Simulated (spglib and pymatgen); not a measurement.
# TbGa in Cmcm

Space group Cmcm (No. 63); a = 4.3469 Å, b = 10.8828 Å, c = 4.0575 Å, α = β = γ = 90.00°

```csv
atom,site,symmetry,x,y,z
Tb,4c,m2m,0.0000,0.1390,0.7500
Ga,4c,m2m,0.0000,0.5745,0.2500
```

Problem. Describe the stacking of atomic layers parallel to (110) and the surface mesh of an ideal cut.

Solution. Surface mesh 4.058 Å × 5.859 Å, angle 90.0°, area 23.77 Å². The stacking repeats (up to a lateral shift) every 4.037 Å. Layers (atoms within 0.1 Å grouped), per mesh:

```tsv
layer	height (Å)	atoms	gap to next (Å)
1	0.00	Tb	1.12
2	1.12	Tb	1.16
3	2.28	Ga	0.60
4	2.88	Ga	1.16
```

Structure: Materials Project mp-11417, relaxed with DFT. By spglib and pymatgen, symprec 0.01 Å.
